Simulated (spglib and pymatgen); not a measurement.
The cell below is in an arbitrary setting: basis, origin, orientation and order of atoms are not standard.

```yaml
crystal:
  lattice:
    - [6.68583, 3.10271, 7.26333]
    - [2.78600, -2.99868, -3.09720]
    - [5.88416, 2.18046, -1.07145]
  atoms:
    - { symbol: Cu, position: [0.72974, 0.93847, 0.47737] }
    - { symbol: O, position: [0.08820, 0.06823, 0.57631] }
    - { symbol: O, position: [0.79324, 0.87782, 0.15243] }
    - { symbol: O, position: [0.37128, 0.80871, 0.37843] }
    - { symbol: O, position: [0.66624, 0.48938, 0.80231] }
    - { symbol: O, position: [0.66624, 0.99912, 0.80231] }
    - { symbol: O, position: [0.39739, 0.05644, 0.90908] }
    - { symbol: O, position: [0.79324, 0.38756, 0.15243] }
    - { symbol: O, position: [0.06209, 0.82050, 0.04566] }
    - { symbol: P, position: [0.93987, 0.79109, 0.98226] }
    - { symbol: P, position: [0.51961, 0.08585, 0.97248] }
    - { symbol: Sr, position: [0.01304, 0.55120, 0.53521] }
    - { symbol: Sr, position: [0.44644, 0.32574, 0.41953] }
```

Q: What is the symmetry of this crystal? Give space group, standard cell and sites.

A: Monoclinic, point group 2/m, Pearson symbol mS26; the primitive cell holds 13 atoms. Sites, in one of the equivalent choices of origin:

Space group C2/m (No. 12); a = 11.6515 Å, b = 5.1329 Å, c = 6.6795 Å, α = γ = 90.00°, β = 106.38°

```tsv
atom	site	symmetry	x	y	z
Sr	4i	m	0.1706	0.0000	0.2167
Cu	2d	2/m	0.0000	0.5000	0.5000
P	4i	m	0.1425	0.0000	0.7101
O	8j	1	0.1307	0.2451	0.5635
O	4i	m	0.2287	0.5000	0.1415
O	4i	m	0.0497	0.0000	0.8324
```

The structure is the DFT-relaxed one (GGA, GGA+U or r2SCAN) of Materials Project entry mp-10950. (spglib and pymatgen; tolerance 0.01 Å.)
